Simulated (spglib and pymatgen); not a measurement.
Simulated powder pattern, Fe Kα, λ = 1.93735 Å (kinematic, ideal powder, no thermal factors, no anomalous dispersion; the 14 strongest lines at most, above 1 %, up to 2θ = 90°):

```csv
2θ (°),I/Imax (%)
35.71,17
39.47,6.9
46.08,100
47.32,25
47.86,11
52.54,6.2
56.46,5.5
58.22,22
59.06,9.0
60.67,8.2
64.16,14
70.21,5.1
78.61,5.4
87.66,6.3
```

Question: Which structure gives this pattern?
(A) CeRuRh, Imma (No. 74), a = 5.0950 Å, b = 5.3998 Å, c = 7.9343 Å, α = β = γ = 90.00°
(B) CeMg5Ru2, P4₂/ncm, origin choice 1 (No. 138), a = b = 9.7145 Å, c = 7.2626 Å, α = β = γ = 90.00°
(C) Ce5P12Ru19, P-62m (No. 189), a = b = 12.6360 Å, c = 3.9824 Å, α = β = 90.00°, γ = 120.00°

Answer: C, Ce5P12Ru19, P-62m (No. 189), a = b = 12.6360 Å, c = 3.9824 Å, α = β = 90.00°, γ = 120.00°

Other candidates: CeMg5Ru2, DFT-relaxed, Materials Project mp-1199279; CeRuRh, DFT-relaxed, Materials Project mp-1226581.

Structure: Materials Project mp-1203369, relaxed with DFT. By spglib and pymatgen, symprec 0.01 Å.
